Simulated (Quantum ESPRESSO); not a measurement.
# TmBRh3 with and without spin polarisation

Wanted: the size of the moments of TmBRh3 in the parallel state.

Method: PBE with U = 6 eV on Tm f (atomic projectors); plane waves with SSSP 1.3 efficiency PBE potentials, no spin-orbit coupling, in Quantum ESPRESSO 7.5.

**1. The starting structure**

It takes space group Pm-3m (No. 221, cubic). The conventional cell has a = 4.129 Å, b = 4.129 Å, c = 4.129 Å, α = 90.00°, β = 90.00°, γ = 90.00°. Nearest to Tm lie 12 Rh at 2.92 Å and 8 B at 3.58 Å. B has 6 Rh at 2.06 Å and 8 Tm at 3.58 Å nearest. Nearest to Rh lie 2 B at 2.06 Å and 8 Rh at 2.92 Å and 4 Tm at 2.92 Å. Farther neighbours are not listed.

As a file:

```cif
data_structure
_symmetry_space_group_name_H-M 'P 1'
_symmetry_Int_Tables_number 1
_cell_length_a 4.1290
_cell_length_b 4.1290
_cell_length_c 4.1290
_cell_angle_alpha 90.000
_cell_angle_beta 90.000
_cell_angle_gamma 90.000
_cell_volume 70.39
loop_
_atom_site_label
_atom_site_type_symbol
_atom_site_fract_x
_atom_site_fract_y
_atom_site_fract_z
_atom_site_occupancy
Tm1 Tm 0.00000 0.00000 0.00000 1
B2 B 0.50000 0.50000 0.50000 1
Rh3 Rh 0.00000 0.50000 0.50000 1
Rh4 Rh 0.50000 0.00000 0.50000 1
Rh5 Rh 0.50000 0.50000 0.00000 1
```

The cell comes from the Crystallography Open Database.

**2. Start 1: ferro +**

The signs are those of the starting moments on the seeded atoms, the atoms that are given a moment.

pw.in

```
&CONTROL
  calculation = 'scf'
  prefix = 'pwscf'
  outdir = './tmp'
  pseudo_dir = './pseudo'
  disk_io = 'nowf'
/
&SYSTEM
  ibrav = 0
  nat = 5
  ntyp = 3
  ecutwfc = 60
  ecutrho = 400
  nbnd = 50
  occupations = 'smearing'
  smearing = 'fd'
  degauss = 0.00367493
  nspin = 2
  starting_magnetization(1) = 0.087
  starting_magnetization(2) = 0
  starting_magnetization(3) = 0
/
&ELECTRONS
  conv_thr = 1d-08
  electron_maxstep = 150
  mixing_beta = 0.3
/
ATOMIC_SPECIES
Tm    168.9342 Tm.paw.z_23.atompaw.wentzcovitch.v1.2.upf
B      10.8100 b_pbe_v1.4.uspp.F.UPF
Rh    102.9055 Rh_ONCV_PBE-1.0.oncvpsp.upf
CELL_PARAMETERS bohr
   7.8026791686    0.0000000000    0.0000000000
   0.0000000000    7.8026791686    0.0000000000
   0.0000000000    0.0000000000    7.8026791686
ATOMIC_POSITIONS crystal
Tm      0.0000000000    0.0000000000    0.0000000000
B       0.5000000000    0.5000000000    0.5000000000
Rh      0.0000000000    0.5000000000    0.5000000000
Rh      0.5000000000    0.0000000000    0.5000000000
Rh      0.5000000000    0.5000000000    0.0000000000
K_POINTS automatic
8 8 8 0 0 0
HUBBARD {atomic}
U Tm-4f 6.0000
```

Started as:

```
$ OMP_NUM_THREADS=1 mpirun -n 4 pw.x -nk 4 -in pw.in > pw.out
```

The program printed:

```text
Program PWSCF v.7.5 starts

     file Tm.paw.z_23.atompaw.wentzcovitch.v1.2.upf: wavefunction(s)  6S 0P 5D 0D 4F 0F renormalized
     Message from routine setup:
     using ibrav=0 with symmetry is DISCOURAGED, use correct ibrav instead

     K-points division:     npool     =       4
     Subspace diagonalization in iterative solution of the eigenvalue problem:

     G-vector sticks info
     --------------------
     sticks:   dense  smooth     PW     G-vecs:    dense   smooth      PW
     Sum        1933    1177    349                64085    29855    4801

     Using Slab Decomposition

     bravais-lattice index     =            0
     lattice parameter (alat)  =       7.8027  a.u.
     unit-cell volume          =     475.0412 (a.u.)^3
     number of atoms/cell      =            5
     number of atomic types    =            3
     number of electrons       =        77.00
     number of Kohn-Sham states=           50
     kinetic-energy cutoff     =      60.0000  Ry
     charge density cutoff     =     400.0000  Ry
     scf convergence threshold =      1.0E-08
     mixing beta               =       0.3000
     number of iterations used =            8  plain     mixing
     Exchange-correlation= PBE
                           (   1   4   3   4   0   0   0)
     Hubbard projectors: atomic
     Hubbard parameters of DFT+U (Dudarev formulation) in eV:
     U(Tm-4f) =  6.0000

     Internal variables: lda_plus_u =T, lda_plus_u_kind = 0

     Internal variables: orbital_resolved =F, hub_pot_fix =F, apply_U = F

     celldm(1)=   7.802679  celldm(2)=   0.000000  celldm(3)=   0.000000
     celldm(4)=   0.000000  celldm(5)=   0.000000  celldm(6)=   0.000000

     crystal axes: (cart. coord. in units of alat)
               a(1) = (   1.000000   0.000000   0.000000 )
               a(2) = (   0.000000   1.000000   0.000000 )
               a(3) = (   0.000000   0.000000   1.000000 )

     reciprocal axes: (cart. coord. in units 2 pi/alat)
               b(1) = (  1.000000  0.000000  0.000000 )
               b(2) = (  0.000000  1.000000  0.000000 )
               b(3) = (  0.000000  0.000000  1.000000 )

     PseudoPot. # 1 for Tm read from file:
     Tm.paw.z_23.atompaw.wentzcovitch.v1.2.upf
     Pseudo is Projector augmented-wave + core cor, Zval = 23.0
     Generated using ATOMPAW code
     Shape of augmentation charge: BESSEL
     Using radial grid of 1116 points,  8 beta functions with:
                l(1) =   0
                l(2) =   0
                l(3) =   1
                l(4) =   1
                l(5) =   2
                l(6) =   2
                l(7) =   3
                l(8) =   3
     Q(r) pseudized with 0 coefficients

     PseudoPot. # 2 for B  read from file:
     b_pbe_v1.4.uspp.F.UPF
     Pseudo is Ultrasoft + core correction, Zval =  3.0
     Generated by new atomic code, or converted to UPF format
     Using radial grid of  781 points,  4 beta functions with:
                l(1) =   0
                l(2) =   0
                l(3) =   1
                l(4) =   1
     Q(r) pseudized with  8 coefficients,  rinner =    1.100   1.100   1.100

     PseudoPot. # 3 for Rh read from file:
     Rh_ONCV_PBE-1.0.oncvpsp.upf
     Pseudo is Norm-conserving, Zval = 17.0
     Generated using ONCVPSP code by D. R. Hamann
     Using radial grid of 1442 points,  6 beta functions with:
                l(1) =   0
                l(2) =   0
                l(3) =   1
                l(4) =   1
                l(5) =   2
                l(6) =   2

     atomic species   valence    mass     pseudopotential
     Tm               23.00   168.93420     Tm( 1.00)
     B                 3.00    10.81000     B ( 1.00)
     Rh               17.00   102.90550     Rh( 1.00)

     Starting magnetic structure
     atomic species   magnetization
     Tm              0.087
     B               0.000
     Rh              0.000

     48 Sym. Ops., with inversion, found

   Cartesian axes

     site n.     atom                  positions (alat units)
         1        Tm     tau(   1) = (   0.0000000   0.0000000   0.0000000  )
         2        B      tau(   2) = (   0.5000000   0.5000000   0.5000000  )
         3        Rh     tau(   3) = (   0.0000000   0.5000000   0.5000000  )
         4        Rh     tau(   4) = (   0.5000000   0.0000000   0.5000000  )
         5        Rh     tau(   5) = (   0.5000000   0.5000000   0.0000000  )

     number of k points=    35  Fermi-Dirac smearing, width (Ry)=  0.0037
                       cart. coord. in units 2pi/alat
        k(    1) = (   0.0000000   0.0000000   0.0000000), wk =   0.0019531
        k(    2) = (   0.0000000   0.0000000   0.1250000), wk =   0.0117188
        k(    3) = (   0.0000000   0.0000000   0.2500000), wk =   0.0117188
        k(    4) = (   0.0000000   0.0000000   0.3750000), wk =   0.0117188
        k(    5) = (   0.0000000   0.0000000  -0.5000000), wk =   0.0058594
        [... 30 further k-points ...]

     Dense  grid:    64085 G-vectors     FFT dimensions: (  50,  50,  50)

     Smooth grid:    29855 G-vectors     FFT dimensions: (  40,  40,  40)

     Generating pointlists ...
     new r_m :   0.2917 (alat units)  2.2759 (a.u.) for type    1
     new r_m :   0.2063 (alat units)  1.6093 (a.u.) for type    2
     new r_m :   0.2063 (alat units)  1.6093 (a.u.) for type    3

     Initial potential from superposition of free atoms

     starting charge      76.9940, renormalised to      77.0000

     STARTING HUBBARD OCCUPATIONS:

     =================== HUBBARD OCCUPATIONS ===================
     ------------------------ ATOM    1 ------------------------
     Tr[ns(  1)] (up, down, total) =   7.00000  5.00000 12.00000
     Atomic magnetic moment for atom   1 =   2.00000
     [... lines left out ...]
     Number of occupied Hubbard levels =   12.0000

     Atomic wfc used for Hubbard projectors are NOT orthogonalized

     Starting wfcs are   66 randomized atomic wfcs
     Checking if some PAW data can be deallocated...

     Self-consistent Calculation

     iteration #  1     ecut=    60.00 Ry     beta= 0.30
     Davidson diagonalization with overlap
     ethr =  1.00E-02,  avg # of iterations =  4.1

     =================== HUBBARD OCCUPATIONS ===================
     ------------------------ ATOM    1 ------------------------
     Tr[ns(  1)] (up, down, total) =   6.99847  6.96130 13.95978
     Atomic magnetic moment for atom   1 =   0.03717
     [... lines left out ...]
     Number of occupied Hubbard levels =   13.9598

     total energy              =   -1602.39443497 Ry
     estimated scf accuracy    <       1.71797119 Ry

     total magnetization       =     0.18 Bohr mag/cell
     absolute magnetization    =     0.18 Bohr mag/cell

     iteration #  2     ecut=    60.00 Ry     beta= 0.30
     Davidson diagonalization with overlap
     ethr =  2.23E-03,  avg # of iterations =  3.0

     total energy              =   -1599.26896830 Ry
     estimated scf accuracy    <     106.86967204 Ry

     total magnetization       =     0.22 Bohr mag/cell
     absolute magnetization    =     0.24 Bohr mag/cell

     iteration #  3     ecut=    60.00 Ry     beta= 0.30
     Davidson diagonalization with overlap
     ethr =  2.23E-03,  avg # of iterations =  3.2

     total energy              =   -1603.39644747 Ry
     estimated scf accuracy    <       0.48724084 Ry

     total magnetization       =     0.66 Bohr mag/cell
     absolute magnetization    =     0.66 Bohr mag/cell

     [... further iterations left out ...]

     iteration # 60     ecut=    60.00 Ry     beta= 0.30
     Davidson diagonalization with overlap
     ethr =  6.30E-10,  avg # of iterations =  1.0

     total energy              =   -1603.59249852 Ry
     estimated scf accuracy    <       0.00000006 Ry

     total magnetization       =     2.10 Bohr mag/cell
     absolute magnetization    =     2.16 Bohr mag/cell

     iteration # 61     ecut=    60.00 Ry     beta= 0.30
     Davidson diagonalization with overlap
     ethr =  8.32E-11,  avg # of iterations =  1.0

     total energy              =   -1603.59249852 Ry
     estimated scf accuracy    <       0.00000002 Ry

     total magnetization       =     2.10 Bohr mag/cell
     absolute magnetization    =     2.16 Bohr mag/cell

     iteration # 62     ecut=    60.00 Ry     beta= 0.30
     Davidson diagonalization with overlap
     ethr =  2.66E-11,  avg # of iterations =  1.0

     total energy              =   -1603.59249852 Ry
     estimated scf accuracy    <       0.00000003 Ry

     total magnetization       =     2.10 Bohr mag/cell
     absolute magnetization    =     2.16 Bohr mag/cell

     iteration # 63     ecut=    60.00 Ry     beta= 0.30
     Davidson diagonalization with overlap
     ethr =  2.66E-11,  avg # of iterations =  1.0

     Magnetic moment per site  (integrated on atomic sphere of radius R)
     atom   1 (R=0.292)  charge= 20.8168  magn=  1.7828
     atom   2 (R=0.206)  charge=  2.1142  magn= -0.0084
     atom   3 (R=0.206)  charge= 12.9731  magn=  0.0954
     atom   4 (R=0.206)  charge= 12.9731  magn=  0.0954
     atom   5 (R=0.206)  charge= 12.9731  magn=  0.0954

     End of self-consistent calculation

     =================== HUBBARD OCCUPATIONS ===================
     ------------------------ ATOM    1 ------------------------
     Tr[ns(  1)] (up, down, total) =   7.00005  5.24401 12.24406
     Atomic magnetic moment for atom   1 =   1.75604
     [... lines left out ...]
     Number of occupied Hubbard levels =   12.2441

     [... lines left out ...]
     the Fermi energy is    20.0843 ev

!    total energy              =   -1603.59249852 Ry
     estimated scf accuracy    <          2.8E-09 Ry
     smearing contrib. (-TS)   =      -0.00766497 Ry
     internal energy E=F+TS    =   -1603.58483356 Ry

     The total energy is F=E-TS. E is the sum of the following terms:
     one-electron contribution =    -413.52678000 Ry
     hartree contribution      =     236.24195028 Ry
     xc contribution           =    -104.76810862 Ry
     ewald contribution        =    -833.44619406 Ry
     Hubbard energy            =       0.16087955 Ry
     one-center paw contrib.   =    -488.24658071 Ry

     total magnetization       =     2.10 Bohr mag/cell
     absolute magnetization    =     2.16 Bohr mag/cell

     convergence has been achieved in  63 iterations

=------------------------------------------------------------------------------=
   JOB DONE.
=------------------------------------------------------------------------------=
```

Run time: 8 min. Hardware: 4 MPI ranks of Intel Xeon Platinum 8259CL at 2.50GHz (Skylake/Cascade Lake), shared host; peak memory 1.2 GiB.

Spin moment in the atom's sphere by atom:

```csv
atom,spin moment in the atom's sphere (μB)
Tm1,1.78
B2,-0.01
Rh3,0.10
Rh4,0.10
Rh5,0.10
```

Numbers from this step:

| Property | Result |
| --- | --- |
| smearing term TS | 0.1043 eV |
| magnetization | 2.103 μB |
| absolute magnetization | 2.156 μB |
| final state | ferromagnetic |

**3. Run 2 (no spin polarisation)**

pw.in, as its differences from that of step 2:

```diff
@@ -13,3 +13,3 @@
   ecutrho = 400
-  nbnd = 50
+  nbnd = 49
   occupations = 'smearing'
@@ -17,6 +17,2 @@
   degauss = 0.00367493
-  nspin = 2
-  starting_magnetization(1) = 0.087
-  starting_magnetization(2) = 0
-  starting_magnetization(3) = 0
 /
```

The program printed:

```text
[banner, memory and clock lines left out]
Program PWSCF v.7.5 starts

     file Tm.paw.z_23.atompaw.wentzcovitch.v1.2.upf: wavefunction(s)  6S 0P 5D 0D 4F 0F renormalized
     Message from routine setup:
     using ibrav=0 with symmetry is DISCOURAGED, use correct ibrav instead

     bravais-lattice index     =            0
     lattice parameter (alat)  =       7.8027  a.u.
     unit-cell volume          =     475.0412 (a.u.)^3
     number of atoms/cell      =            5
     number of atomic types    =            3
     number of electrons       =        77.00
     number of Kohn-Sham states=           49
     kinetic-energy cutoff     =      60.0000  Ry
     charge density cutoff     =     400.0000  Ry
     scf convergence threshold =      1.0E-08
     mixing beta               =       0.3000
     number of iterations used =            8  plain     mixing
     Exchange-correlation= PBE
                           (   1   4   3   4   0   0   0)
     Hubbard projectors: atomic
     Hubbard parameters of DFT+U (Dudarev formulation) in eV:
     U(Tm-4f) =  6.0000

     Internal variables: lda_plus_u =T, lda_plus_u_kind = 0

     Internal variables: orbital_resolved =F, hub_pot_fix =F, apply_U = F

     celldm(1)=   7.802679  celldm(2)=   0.000000  celldm(3)=   0.000000
     celldm(4)=   0.000000  celldm(5)=   0.000000  celldm(6)=   0.000000

     crystal axes: (cart. coord. in units of alat)
               a(1) = (   1.000000   0.000000   0.000000 )
               a(2) = (   0.000000   1.000000   0.000000 )
               a(3) = (   0.000000   0.000000   1.000000 )

     reciprocal axes: (cart. coord. in units 2 pi/alat)
               b(1) = (  1.000000  0.000000  0.000000 )
               b(2) = (  0.000000  1.000000  0.000000 )
               b(3) = (  0.000000  0.000000  1.000000 )

     PseudoPot. # 1 for Tm read from file:
     Tm.paw.z_23.atompaw.wentzcovitch.v1.2.upf
     Pseudo is Projector augmented-wave + core cor, Zval = 23.0

     PseudoPot. # 2 for B  read from file:
     b_pbe_v1.4.uspp.F.UPF
     Pseudo is Ultrasoft + core correction, Zval =  3.0

     PseudoPot. # 3 for Rh read from file:
     Rh_ONCV_PBE-1.0.oncvpsp.upf
     Pseudo is Norm-conserving, Zval = 17.0

     atomic species   valence    mass     pseudopotential
     Tm               23.00   168.93420     Tm( 1.00)
     B                 3.00    10.81000     B ( 1.00)
     Rh               17.00   102.90550     Rh( 1.00)

     48 Sym. Ops., with inversion, found

   Cartesian axes

     site n.     atom                  positions (alat units)
         1        Tm     tau(   1) = (   0.0000000   0.0000000   0.0000000  )
         2        B      tau(   2) = (   0.5000000   0.5000000   0.5000000  )
         3        Rh     tau(   3) = (   0.0000000   0.5000000   0.5000000  )
         4        Rh     tau(   4) = (   0.5000000   0.0000000   0.5000000  )
         5        Rh     tau(   5) = (   0.5000000   0.5000000   0.0000000  )

     number of k points=    35  Fermi-Dirac smearing, width (Ry)=  0.0037
                       cart. coord. in units 2pi/alat
        k(    1) = (   0.0000000   0.0000000   0.0000000), wk =   0.0039062
        k(    2) = (   0.0000000   0.0000000   0.1250000), wk =   0.0234375
        k(    3) = (   0.0000000   0.0000000   0.2500000), wk =   0.0234375
        k(    4) = (   0.0000000   0.0000000   0.3750000), wk =   0.0234375
        k(    5) = (   0.0000000   0.0000000  -0.5000000), wk =   0.0117188
        [... 30 further k-points ...]

     Dense  grid:    64085 G-vectors     FFT dimensions: (  50,  50,  50)

     Smooth grid:    29855 G-vectors     FFT dimensions: (  40,  40,  40)

     Initial potential from superposition of free atoms

     starting charge      76.9940, renormalised to      77.0000

     STARTING HUBBARD OCCUPATIONS:

     =================== HUBBARD OCCUPATIONS ===================
     ------------------------ ATOM    1 ------------------------
     Tr[ns(  1)] =  12.00000
     [... lines left out ...]
     Number of occupied Hubbard levels =   12.0000

     Atomic wfc used for Hubbard projectors are NOT orthogonalized

     Starting wfcs are   66 randomized atomic wfcs
     Checking if some PAW data can be deallocated...

     Self-consistent Calculation

     iteration #  1     ecut=    60.00 Ry     beta= 0.30
     Davidson diagonalization with overlap
     ethr =  1.00E-02,  avg # of iterations =  3.8

     =================== HUBBARD OCCUPATIONS ===================
     ------------------------ ATOM    1 ------------------------
     Tr[ns(  1)] =  13.98867
     [... lines left out ...]
     Number of occupied Hubbard levels =   13.9887

     total energy              =   -1602.36342838 Ry
     estimated scf accuracy    <       1.70271230 Ry

     iteration #  2     ecut=    60.00 Ry     beta= 0.30
     Davidson diagonalization with overlap
     ethr =  2.21E-03,  avg # of iterations =  3.2

     total energy              =   -1599.35553219 Ry
     estimated scf accuracy    <     107.83445146 Ry

     [... further iterations left out ...]

     iteration # 25     ecut=    60.00 Ry     beta= 0.30
     Davidson diagonalization with overlap
     ethr =  2.67E-11,  avg # of iterations =  1.3

     total energy              =   -1603.43481086 Ry
     estimated scf accuracy    <       0.00000001 Ry

     iteration # 26     ecut=    60.00 Ry     beta= 0.30
     Davidson diagonalization with overlap
     ethr =  1.40E-11,  avg # of iterations =  1.0

     End of self-consistent calculation

     =================== HUBBARD OCCUPATIONS ===================
     ------------------------ ATOM    1 ------------------------
     Tr[ns(  1)] =  12.72293
     [... lines left out ...]
     Number of occupied Hubbard levels =   12.7229
     [... lines left out ...]
     the Fermi energy is    19.7920 ev

!    total energy              =   -1603.43481086 Ry
     estimated scf accuracy    <          3.9E-10 Ry
     smearing contrib. (-TS)   =      -0.01243277 Ry
     internal energy E=F+TS    =   -1603.42237809 Ry

     The total energy is F=E-TS. E is the sum of the following terms:
     one-electron contribution =    -416.59787021 Ry
     hartree contribution      =     238.88055744 Ry
     xc contribution           =    -104.96478235 Ry
     ewald contribution        =    -833.44619406 Ry
     Hubbard energy            =       0.25126760 Ry
     one-center paw contrib.   =    -487.54535652 Ry

     convergence has been achieved in  26 iterations
```

The job ended after 1.8 min (4 MPI ranks; peak memory 1 GiB).

Read from the output:

| Item | Value |
| --- | --- |
| smearing term TS | 0.1692 eV |
| final state | non-magnetic (no spin polarisation) |

**4. The states side by side**

An order is kept where moments of 0.15 μB or more survive with the typed signs; meshes match where a doubled cell samples the same k points as the first cell.

Orders:

```csv
start,final state,typed order kept,energy over the lowest (meV a seeded atom),largest site moment (μB),net moment (μB a cell of the first run),mesh matched,CPU time (s)
ferro +,ferromagnetic,yes,0,1.783,2.103,yes,1925
no spin polarisation,non-magnetic,-,2145,0,0,yes,430.6
```

**5. Occupations of the corrected shells in the lowest state**

Occupations of the Hubbard shells:

```csv
block,type,shell,spin,electrons,occupation numbers
1,Tm,4f,up,7,1.000 1.000 1.000 1.000 1.000 1.000 1.000
1,Tm,4f,down,5.244,0.415 0.415 0.415 1.000 1.000 1.000 1.000
```

**6. What came out**

| Item | Value |
| --- | --- |
| state found | ferromagnetic (from ferro +) |
| largest site moment | 1.78 μB |
| state without moments (under the same U) | 2145 meV a seeded atom higher |

**Reading.** Under a U the spinless run pays the Hubbard penalty of a partly filled shell, so its energy overstates what forming the moments gains. No opposed start was run, so this says nothing of the order that the crystal takes. Open 4f shells have many stationary orbital fillings, so the state need not be the lowest, and spin-only moments miss the orbital part. Degenerate orbitals of a corrected shell are partly filled. Whether a state of lower symmetry lies under this one was not tested; under a U it often does.

[Logs and program files are shortened in this print: banners, set-up blocks, solver, clock and traceback lines can be left out without a mark of their own.]

[Logs are printed without paths, hosts, clocks, repeated set-up lines and the standing remarks that a program may print on its own settings, such as how far it seeks lower states.]

[Hosts, paths, dates, database ids (printed as entryN), source tags and the programs' standing remarks are cut or masked in the printed files.]

[Where a cell is said to come from a database of computed structures, the database is the Materials Project.]
